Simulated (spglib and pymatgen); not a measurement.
LiCeGe$_{2}$ in Pnma

```cif
data_Ce4Ge8Li4
_chemical_formula_sum 'Li4 Ce4 Ge8'
_space_group_name_H-M_alt 'Pnma'
_space_group_IT_number 62
_space_group_name_Hall '-P 2ac 2n'
_cell_length_a 7.85339
_cell_length_b 3.97346
_cell_length_c 10.71230
_cell_angle_alpha 90.000
_cell_angle_beta 90.000
_cell_angle_gamma 90.000
loop_
_atom_site_label
_atom_site_type_symbol
_atom_site_symmetry_multiplicity
_atom_site_Wyckoff_symbol
_atom_site_fract_x
_atom_site_fract_y
_atom_site_fract_z
_atom_site_occupancy
Li1 Li 4 c 0.49218 0.25000 0.10852 1
Ce1 Ce 4 c 0.13523 0.25000 0.86781 1
Ge1 Ge 4 c 0.16009 0.25000 0.18668 1
Ge2 Ge 4 c 0.22307 0.25000 0.56942 1
```

### Question
How many optical modes are there at Γ, of which symmetry, and which show in IR and Raman spectra?

### Answer
Point group mmm, 16 atoms in the primitive cell, 48 modes. Γ = 8Ag + 4B1g + 8B2g + 4B3g + 4Au + 8B1u + 4B2u + 8B3u. Acoustic: B1u + B2u + B3u. IR active: 7B1u + 3B2u + 7B3u. Raman active: 8Ag + 4B1g + 8B2g + 4B3g. Silent: 4Au. (Labels as in phonopy's character tables, standard setting.)

The structure is the DFT-relaxed one (GGA, GGA+U or r2SCAN) of Materials Project entry mp-20428. Analysis: spglib and pymatgen, 0.01 Å.
